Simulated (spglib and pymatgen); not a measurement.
## CaAl2SiH4O8: one structure

```cif
data_H16Al8Ca4O32Si4
_chemical_formula_sum 'Ca4 Al8 Si4 H16 O32'
_space_group_name_H-M_alt 'I41/a :1'
_space_group_IT_number 88
_space_group_name_Hall 'I 4bw -1bw'
_cell_length_a 5.00848
_cell_length_b 5.00848
_cell_length_c 23.43578
_cell_angle_alpha 90.000
_cell_angle_beta 90.000
_cell_angle_gamma 90.000
loop_
_space_group_symop_operation_xyz
  'x, y, z'
  '-y, x+1/2, z+1/4'
  '-x+1/2, -y+1/2, z+1/2'
  'y+1/2, -x, z+3/4'
  '-x, -y+1/2, -z+1/4'
  'y, -x, -z'
  'x+1/2, y, -z+3/4'
  '-y+1/2, x+1/2, -z+1/2'
  'x+1/2, y+1/2, z+1/2'
  '-y+1/2, x, z+3/4'
  '-x, -y, z'
  'y, -x+1/2, z+1/4'
  '-x+1/2, -y, -z+3/4'
  'y+1/2, -x+1/2, -z+1/2'
  'x, y+1/2, -z+1/4'
  '-y, x, -z'
loop_
_atom_site_label
_atom_site_type_symbol
_atom_site_symmetry_multiplicity
_atom_site_Wyckoff_symbol
_atom_site_fract_x
_atom_site_fract_y
_atom_site_fract_z
_atom_site_occupancy
Ca1 Ca 4 b 0.00000 0.00000 0.50000 1
Al1 Al 8 e 0.00000 0.00000 0.34033 1
Si1 Si 4 a 0.00000 0.00000 0.00000 1
H1 H 16 f 0.12007 0.30958 0.09090 1
O1 O 16 f 0.24410 0.36798 0.21159 1
O2 O 16 f 0.31299 0.32770 0.09480 1
```

Task: List the strongest reflections for Mo Kα radiation (λ = 0.71073 Å).

Result: Simulated powder pattern, Mo Kα, λ = 0.71073 Å (kinematic, ideal powder, no thermal factors, no anomalous dispersion; the 30 strongest lines at most, above 1 %, up to 2θ = 45°):

| 2θ (°) | d (Å) | I/Imax (%) | hkl |
|---|---|---|---|
| 8.32 | 4.898 | 35 | (101) |
| 9.67 | 4.216 | 72 | (103) |
| 12.03 | 3.390 | 44 | (112) |
| 15.57 | 2.624 | 100 | (116) |
| 16.32 | 2.504 | 6.7 | (200) |
| 17.76 | 2.303 | 12 | (204) |
| 18.12 | 2.257 | 52 | (118) |
| 18.34 | 2.230 | 35 | (211)+(121) |
| 19.00 | 2.153 | 8.8 | (213)+(123) |
| 20.26 | 2.021 | 10.0 | (215)+(125) |
| 20.97 | 1.953 | 8.7 | (0 0 12) |
| 21.52 | 1.904 | 15 | (208) |
| 22.01 | 1.862 | 20 | (127)+(217) |
| 23.15 | 1.771 | 29 | (220) |
| 24.16 | 1.698 | 14 | (219)+(129) |
| 24.19 | 1.696 | 6.8 | (1 0 13) |
| 26.17 | 1.570 | 7.8 | (132)+(312) |
| 26.68 | 1.540 | 24 | (2 0 12) |
| 27.16 | 1.513 | 7.2 | (1 1 14) |
| 27.52 | 1.494 | 7.1 | (307) |
| 28.02 | 1.468 | 54 | (136)+(316) |
| 29.29 | 1.405 | 6.3 | (309) |
| 30.12 | 1.368 | 6.1 | (323)+(233) |
| 31.43 | 1.312 | 15 | (2 2 12) |
| 33.81 | 1.222 | 8.2 | (1 1 18) |
| 35.98 | 1.150 | 9.6 | (3 1 14)+(1 3 14) |
| 37.00 | 1.120 | 13 | (420)+(240) |
| 41.38 | 1.006 | 9.3 | (3 1 18)+(1 3 18) |
| 42.91 | 0.972 | 6.5 | (4 2 12)+(2 4 12) |
| 43.81 | 0.953 | 7.0 | (516)+(156) |

The structure is the DFT-relaxed one (GGA, GGA+U or r2SCAN) of Materials Project entry mp-643941. Analysis: spglib and pymatgen, 0.01 Å.
